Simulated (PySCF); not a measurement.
Gas-phase reaction: Zn + SF4 = ZnF2 + SF2

Computed with PySCF and rigid-rotor harmonic-oscillator thermochemistry at 1 bar. S°(298 K) at PBE0/def2-TZVP differs from the NASA 1993 table for SF4 (-5 J/mol/K); whether the harmonic model or the table's entry is off was not settled. † marks an energy on the PBE0/def2-TZVP geometry and frequencies; other levels use their own. MP2 and CCSD(T) freeze the core. 6-31G* has spherical d functions here. All species are closed-shell singlets. B3LYP is the form with VWN-RPA correlation. Zn: all electrons, no relativistic terms. MP2 isn't extrapolated to the basis-set limit; its ΔH°(298 K) is -250.3 kJ in def2-SVP and -163.8 kJ in def2-TZVPP. CCSD(T) isn't extrapolated to the basis-set limit; its ΔH°(298 K) is -233.9 kJ in def2-SVP and -163.0 kJ in def2-TZVPP. The harmonic model lacks anharmonicity and excited electronic states, which grow with temperature; levels with a mode under 35 cm⁻¹ are left out.

```
level                ΔE electronic, kJ  ΔH°(298 K), kJ  ΔS°(298 K), J/K  ΔG°(1400 K), kJ
-------------------  -----------------  --------------  ---------------  ---------------
B3LYP/6-31G*                      -253            -258               55             -330
BLYP/def2-TZVP†                   -122            -128               55             -201
CCSD(T)/def2-SVP†                 -228            -234               55             -307
CCSD(T)/def2-TZVPP†               -157            -163               55             -236
M06-2X/def2-TZVP†                 -148            -154               55             -227
MP2/def2-SVP†                     -244            -250               55             -323
MP2/def2-TZVPP†                   -158            -164               55             -237
LDA/def2-TZVP†                     -64             -70               55             -143
```
ΔH° is lowest at B3LYP/6-31G* and highest at LDA/def2-TZVP†. No reference value is set beside these.
